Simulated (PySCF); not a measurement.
C₄H₂F₃O₂ (SMILES O=[C]C=C(O)C(F)(F)F), doublet, geometry from GFN2-xTB. Base run: DF-PBE0/3-21G run with PySCF.

PySCF was given this input:
```python
from pyscf import gto, scf, dft

mol = gto.Mole()
mol.atom = '''
    O     2.64349058   -1.41934264    0.53021331
    C     2.03818108   -0.46911334    0.25400270
    C     1.43554068    0.66759794   -0.06973338
    C     0.05832259    0.89416487   -0.21586261
    O    -0.49018688    2.09738615   -0.55354552
    C    -0.95007244   -0.18326559   -0.01770384
    F    -1.84719490    0.10115254    0.94472978
    F    -1.67489048   -0.44138829   -1.12369530
    F    -0.36905394   -1.34256093    0.33346838
    H     2.10459065    1.50238576   -0.23341734
    H     0.19740202    2.76213310   -0.67466811
'''
mol.basis = '3-21g'
mol.spin = 1
mol.verbose = 4
mol.build()

mf = dft.UKS(mol)
mf.xc = 'pbe0'
mf = mf.density_fit(auxbasis='def2-universal-jkfit')
mf.kernel()
mf.analyze()
```

Each row names what was changed in the base input (with any setting that the change needs).

```tsv
change	basis functions	E (Eh)	HOMO (eV)	dipole (D)	core-seconds (rough)
base	85	-599.60360	-4.60	4.26	10
basis = STO-3G	47	-594.62760	-1.67	2.73	10
basis = 6-31G	85	-602.72320	-5.02	4.72	20
basis = pcseg-0	85	…	…	…	20
basis = pcseg-1	136	-602.78626	-5.11	4.18	30
basis = cc-pVDZ	136	-602.95223	-4.76	3.98	30
basis = 6-31G**	136	…	…	…	20
basis = def2-SVP	136	-602.46018	-4.92	4.08	20
basis = 6-31+G*	166	-602.92765	-5.12	4.32	30
basis = 6-311G**	174	-603.07543	-4.95	4.15	30
basis = def2-SVPD	…	…	…	4.18	50
basis = aug-pcseg-1	…	…	-5.11	…	50
basis = 6-311+G(2d,p)	255	-603.10754	-5.14	4.22	50
```

Task: What belongs in the gaps?

Result: 
- basis = pcseg-0, E (Eh): -601.18844
- basis = pcseg-0, HOMO (eV): -5.13
- basis = pcseg-0, dipole (D): 4.54
- basis = 6-31G**, E (Eh): -602.90395
- basis = 6-31G**, HOMO (eV): -4.69
- basis = 6-31G**, dipole (D): 3.97
- basis = def2-SVPD, basis functions: 211
- basis = def2-SVPD, E (Eh): -602.50080
- basis = def2-SVPD, HOMO (eV): -5.21
- basis = aug-pcseg-1, basis functions: 225
- basis = aug-pcseg-1, E (Eh): -602.82664
- basis = aug-pcseg-1, dipole (D): 4.07

Totals compare only among sets that treat the same electrons; sets with core potentials leave the core out.

Open shells are given as the SCF converged; they aren't shown to be the lowest states, and a large step between rows can be another state.
